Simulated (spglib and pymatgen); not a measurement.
## Ho(Mo3S4)2 structure problem

Space group R-3, hexagonal axes (No. 148); a = b = 9.121 Å, c = 11.300 Å, α = β = 90.00°, γ = 120.00°

```
atom  site  symmetry       x       y       z
----  ----  --------  ------  ------  ------
Ho      3a       -3.  0.0000  0.0000  0.0000
Mo     18f         1  0.0181  0.1760  0.4020
S      18f         1  0.3809  0.0028  0.2510
S       6c        3.  0.0000  0.0000  0.2377
```

Question: Which reflections appear in the electron diffraction pattern down [210]?

Answer: one of each Friedel pair, out to 0.69 1/Å (kinematic intensities, thin crystal, no double diffraction; above 0.5 % of the strongest):

| hkl | g (1/Å) | d (Å) | I (%) |
|---|---|---|---|
| 1 -2 0 | 0.219 | 4.560 | 19 |
| 003 | 0.265 | 3.767 | 34 |
| 1 -2 3 | 0.344 | 2.904 | 17 |
| 2 -4 0 | 0.439 | 2.280 | 4.9 |
| 2 -4 3 | 0.513 | 1.951 | 74 |
| 2 -4 -3 | 0.513 | 1.951 | 85 |
| 006 | 0.531 | 1.883 | 100 |
| 1 -2 -6 | 0.574 | 1.741 | 4.4 |
| 3 -6 0 | 0.658 | 1.520 | 3.9 |
| 2 -4 6 | 0.689 | 1.452 | 1.1 |
| 2 -4 -6 | 0.689 | 1.452 | 38 |

Structure: Materials Project mp-36662, relaxed with DFT. By spglib and pymatgen, symprec 0.01 Å.
